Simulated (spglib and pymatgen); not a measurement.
# NiMoO4 in C2/m

```cif
data_Mo8Ni8O32
_chemical_formula_sum 'Ni8 Mo8 O32'
_space_group_name_H-M_alt 'C2/m'
_space_group_IT_number 12
_space_group_name_Hall '-C 2y'
_cell_length_a 9.54803
_cell_length_b 8.73855
_cell_length_c 7.62656
_cell_angle_alpha 90.000
_cell_angle_beta 113.975
_cell_angle_gamma 90.000
loop_
_atom_site_label
_atom_site_type_symbol
_atom_site_symmetry_multiplicity
_atom_site_Wyckoff_symbol
_atom_site_fract_x
_atom_site_fract_y
_atom_site_fract_z
_atom_site_occupancy
Ni1 Ni 4 i 0.31430 0.00000 0.15690 1
Ni2 Ni 4 h 0.50000 0.18570 0.50000 1
Mo1 Mo 4 i 0.27980 0.00000 0.63750 1
Mo2 Mo 4 g 0.00000 0.28040 0.00000 1
O1 O 8 j 0.00030 0.34850 0.23780 1
O2 O 8 j 0.15650 0.16030 0.07970 1
O3 O 8 j 0.15970 0.15640 0.57700 1
O4 O 4 i 0.34980 0.00000 0.43790 1
O5 O 4 i 0.15360 0.50000 0.08840 1
```

Problem. Do the factor-group analysis of the Γ-point phonons.

Solution. Point group 2/m, 24 atoms in the primitive cell, 72 modes. Γ = 19Ag + 17Bg + 15Au + 21Bu. Acoustic: Au + 2Bu. IR active: 14Au + 19Bu. Raman active: 19Ag + 17Bg. Silent: none. (Labels as in phonopy's character tables, standard setting.)

Coordinates from mp-505273 of the Materials Project (computed, not measured). (spglib and pymatgen; tolerance 0.01 Å.)
